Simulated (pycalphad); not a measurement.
Computed with pycalphad from the COST 507 light-alloy database (1999), at 1 atm. The data set is of 1999 and partly superseded. Phase fractions are per mole of atoms.

Problem. Give the equilibrium state of Mg-25.23Cu-27.03Zn (wt.%) at 410 K.

Solution. 
```
T = 410.00 K, P = 101325 Pa, N = 1 mol of atoms
G = -22106 J/mol, H = -4354 J/mol, S = 43.30 J/(mol K)  (SER reference)
chemical potentials (J/mol): Mg -13873, Cu -41909, Zn -42201
phase             fraction      x(Mg)      x(Cu)      x(Zn)
HCP_A3              0.5412     0.9994   4.56e-07   0.000576
LAVES_C15           0.4167     0.3334     0.3098     0.3568
CUMG2               0.0421     0.6667     0.3333       none
```

Problem. Give the equilibrium state of Mg-25.23Cu-27.03Zn (wt.%) at 650 K.

Solution. 
```
T = 650.00 K, P = 101325 Pa, N = 1 mol of atoms
G = -34123 J/mol, H = 2328 J/mol, S = 56.08 J/(mol K)  (SER reference)
chemical potentials (J/mol): Mg -25298, Cu -53552, Zn -57388
phase             fraction      x(Mg)      x(Cu)      x(Zn)
HCP_A3              0.5637     0.9955   0.000113     0.0044
LAVES_C15           0.4363     0.3363     0.3279     0.3359
```

Database names, with the compositions (at.%) that they take in these runs: LAVES_C15: Zn 33-36 Mg 33 Cu 30-33; CUMG2: Mg 67 Cu 33. HCP_A3 is hcp. An entry "none" or "no" means that the model of the phase leaves that element out.
